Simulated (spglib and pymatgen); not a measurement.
Space group Pnma (No. 62); a = 13.440 Å, b = 7.810 Å, c = 6.345 Å, α = β = γ = 90.00°

| atom | site | symmetry | x | y | z |
|---|---|---|---|---|---|
| Mn | 4c | .m. | 0.2330 | 0.2500 | 0.5013 |
| Mn | 4a | -1 | 0.0000 | 0.0000 | 0.0000 |
| Ge | 4c | .m. | 0.4125 | 0.2500 | 0.0883 |
| Se | 8d | 1 | 0.3320 | 0.0138 | 0.2532 |
| Se | 4c | .m. | 0.0728 | 0.2500 | 0.2516 |
| Se | 4c | .m. | 0.0922 | 0.7500 | 0.2191 |

### Question
List the strongest reflections for neutron radiation (λ = 1.5401 Å).

### Answer
Simulated powder pattern, neutron, λ = 1.5401 Å (kinematic, ideal powder, no thermal factors, coherent scattering alone; the 30 strongest lines at most, above 1 %, up to 2θ = 90°):

```
2θ (°)  d (Å)  I/Imax (%)          hkl
------  -----  ----------  -----------
15.43   5.737          21        (101)
17.39   5.094          28        (210)
19.17   4.624          18        (111)
26.37   3.376          88        (220)
26.50   3.360          43        (400)
28.10   3.172          65        (002)
29.95   2.981         100        (221)
30.06   2.969          54        (401)
31.11   2.871          14        (112)
46.46   1.952          21        (040)
46.70   1.943          43        (620)
50.89   1.792          79        (223)
50.97   1.790          40        (403)
54.28   1.688          23        (440)
55.18   1.663          39  (042)+(721)
55.39   1.657          69        (622)
56.33   1.631          33        (441)
56.61   1.624          13        (801)
64.88   1.436          21        (224)
71.42   1.319          46        (443)
71.66   1.315          22        (803)
74.11   1.278          14        (260)
75.86   1.253          19        (261)
76.16   1.249          16        (841)
76.34   1.246          21     (10 2 1)
80.83   1.188          17        (225)
86.35   1.125          16        (660)
89.51   1.094          34        (263)
89.80   1.091          32        (843)
89.97   1.089          33     (10 2 3)
```

The structure is the DFT-relaxed one (GGA, GGA+U or r2SCAN) of Materials Project entry mp-640047. Worked out with spglib and pymatgen to 0.01 Å.
